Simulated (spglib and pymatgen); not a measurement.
CsSmCdSe3 in Cmcm

Space group Cmcm (No. 63); a = 4.3628 Å, b = 16.3696 Å, c = 11.3859 Å, α = β = γ = 90.00°

```
atom  site  symmetry       x       y       z
----  ----  --------  ------  ------  ------
Cs      4c       m2m  0.0000  0.2569  0.2500
Sm      4a     2/m..  0.0000  0.0000  0.0000
Cd      4c       m2m  0.0000  0.5404  0.2500
Se      8f       m..  0.0000  0.6191  0.0490
Se      4c       m2m  0.0000  0.0596  0.7500
```

Q: How many optical modes are there at Γ, of which symmetry, and which show in IR and Raman spectra?

A: Point group mmm, 12 atoms in the primitive cell, 36 modes. Γ = 5Ag + 4B1g + B2g + 5B3g + 2Au + 7B1u + 7B2u + 5B3u. Acoustic: B1u + B2u + B3u. IR active: 6B1u + 6B2u + 4B3u. Raman active: 5Ag + 4B1g + B2g + 5B3g. Silent: 2Au. (Labels as in phonopy's character tables, standard setting.)

Coordinates from mp-510062 of the Materials Project (computed, not measured). Worked out with spglib and pymatgen to 0.01 Å.
